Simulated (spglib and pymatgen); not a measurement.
Simulated powder pattern, Cu Kα1, λ = 1.54056 Å (kinematic, ideal powder, no thermal factors, no anomalous dispersion; the 14 strongest lines at most, above 1 %, up to 2θ = 90°):

```
2θ (°)  I/Imax (%)
------  ----------
11.91           86
28.92           41
31.38           14
34.23          100
42.21           68
49.04           12
51.26           33
52.82           13
57.94           11
63.09           17
68.50           16
73.66           22
77.06          7.6
85.50           15
```

Question: To which candidate does the pattern belong?
A. Te2W, P6₃/mmc (No. 194), a = b = 3.5616 Å, c = 14.8472 Å, α = β = 90.00°, γ = 120.00°
B. WS2, R3m, hexagonal axes (No. 160), a = b = 3.1849 Å, c = 19.4694 Å, α = β = 90.00°, γ = 120.00°
C. Te2W, Pmn2₁ (No. 31), a = 3.5186 Å, b = 6.3023 Å, c = 15.0058 Å, α = β = γ = 90.00°
D. WO3, Pm-3m (No. 221), a = b = c = 3.8062 Å, α = β = γ = 90.00°

Answer: A, Te2W, P6₃/mmc (No. 194), a = b = 3.5616 Å, c = 14.8472 Å, α = β = 90.00°, γ = 120.00°

Other candidates: Te2W, DFT-relaxed, Materials Project mp-22693; WS2, DFT-relaxed, Materials Project mp-9813; WO3, DFT-relaxed, Materials Project mp-19390.

The structure is the DFT-relaxed one (GGA, GGA+U or r2SCAN) of Materials Project entry mp-1019322. (spglib and pymatgen; tolerance 0.01 Å.)
